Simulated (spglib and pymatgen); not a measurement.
## CoH4(ClO)2 in C2/m

Space group C2/m (No. 12); a = 7.5008 Å, b = 8.5477 Å, c = 3.6035 Å, α = γ = 90.00°, β = 100.51°

| atom | site | symmetry | x | y | z |
|---|---|---|---|---|---|
| Co | 2a | 2/m | 0.0000 | 0.0000 | 0.0000 |
| H | 8j | 1 | 0.0906 | 0.3067 | 0.1548 |
| Cl | 4i | m | 0.2352 | 0.0000 | 0.5832 |
| O | 4g | 2 | 0.0000 | 0.2386 | 0.0000 |

**Question.** What layers does a cut along (010) meet, and what is the surface unit cell?

**Answer.** Surface mesh 3.603 Å × 7.501 Å, angle 100.5°, area 26.58 Å². The stacking repeats (up to a lateral shift) every 4.274 Å. Layers (atoms within 0.1 Å grouped), per mesh:

```json
[
 {"layer": "1", "height (Å)": "0.00", "atoms": "H2", "gap to next (Å)": "0.39"},
 {"layer": "2", "height (Å)": "0.39", "atoms": "O", "gap to next (Å)": "0.19"},
 {"layer": "3", "height (Å)": "0.58", "atoms": "O", "gap to next (Å)": "0.39"},
 {"layer": "4", "height (Å)": "0.97", "atoms": "H2", "gap to next (Å)": "1.65"},
 {"layer": "5", "height (Å)": "2.62", "atoms": "Cl2 Co", "gap to next (Å)": "1.65"}
]
```

Structure: Materials Project mp-23853, relaxed with DFT. By spglib and pymatgen, symprec 0.01 Å.
